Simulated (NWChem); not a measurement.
```tsv
	SMILES	formula	geometry optimised at
A	C(I)I	CH2I2	PBE0/def2-SVP
B	C=C=C(N)C#N	C4H4N2	B3LYP/6-31G* (spherical d)
C	BN(C)C	C2H8BN	B3LYP/6-31G* (spherical d)
D	CBNC	C2H8BN	B3LYP/6-31G* (spherical d)
```

**Question.** Rank by dipole moment, lowest first, as NWChem gives it at PBE/def2-TZVP; def2 core potentials past Kr. Flexible species stand in one conformer each, which need not be the lowest.

**Answer.** A (1.12 D), D (1.75 D), C (2.13 D), B (4.48 D)
